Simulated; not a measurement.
Spectroscopic constants of NaH, closed-shell singlet (the spin of the measured ground state).

D_e counts from the fitted minimum to each atom's lowest state at the same level, without counterpoise. The singlet is restricted.

Correlated levels freeze the inner cores; with def2 sets outer-core shells near the valence are correlated too.

Codes used: the program with Gaussian orbitals.

```
level                 bond energy D_e (kcal/mol)
--------------------  --------------------------
SVWN5/def2-TZVPP                           49.08
B3LYP/def2-TZVPP                           45.67
PBE0/def2-TZVPP                            40.96
BHLYP/def2-TZVPP                           43.43
CAM-B3LYP/def2-TZVPP                       45.91
wB97M-V/def2-TZVPP                           ___
CCSD/def2-QZVPP                            45.04
CCSD(T)/def2-TZVPP                         43.67
CCSD(T)/def2-QZVPP                         45.24
```

Question: Fill in the missing entries.

Answer: 
- wB97M-V/def2-TZVPP, bond energy D_e (kcal/mol): 47.43
